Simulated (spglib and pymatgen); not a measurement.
**AlAu2 in I4/mmm**

Space group I4/mmm (No. 139); a = b = 3.3430 Å, c = 8.7981 Å, α = β = γ = 90.00°

```csv
atom,site,symmetry,x,y,z
Al,2a,4/mmm,0.0000,0.0000,0.0000
Au,4e,4mm,0.0000,0.0000,0.3437
```

### Question
Expand the sites to the full conventional cell.

### Answer
6 atoms, in fractional coordinates:

```
atom       x       y       z
----  ------  ------  ------
Al    0.0000  0.0000  0.0000
Al    0.5000  0.5000  0.5000
Au    0.0000  0.0000  0.3437
Au    0.0000  0.0000  0.6563
Au    0.5000  0.5000  0.1563
Au    0.5000  0.5000  0.8437
```

Structure: Materials Project mp-1018179, relaxed with DFT. (spglib and pymatgen; tolerance 0.01 Å.)
